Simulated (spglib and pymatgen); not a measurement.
# SmYFe$_{4}$: a form to analyse

Space group F-43m (No. 216); a = b = c = 7.384 Å, α = β = γ = 90.00°

```csv
atom,site,symmetry,x,y,z
Sm,4c,-43m,0.2500,0.2500,0.2500
Y,4a,-43m,0.0000,0.0000,0.0000
Fe,16e,.3m,0.6250,0.6250,0.6250
```

Question: Which lines does a powder of this crystal give with Cu Kα radiation (λ = 1.54184 Å)?

Answer: Simulated powder pattern, Cu Kα, λ = 1.54184 Å (kinematic, ideal powder, no thermal factors, no anomalous dispersion; the 30 strongest lines at most, above 1 %, up to 2θ = 90°):

```csv
2θ (°),I/Imax (%),hkl
20.84,8.7,(111)
24.11,3.9,(200)
34.35,54,(220)
40.52,100,(311)
42.41,20,(222)
54.14,2.5,(331)
55.67,1.7,(420)
61.53,20,(422)
65.71,30,(511)+(333)
72.40,22,(440)
76.30,2.1,(531)
82.65,8.6,(620)
86.42,11,(533)
87.67,6.3,(622)
```

Structure: Materials Project mp-1218992, relaxed with DFT. (spglib and pymatgen; tolerance 0.01 Å.)
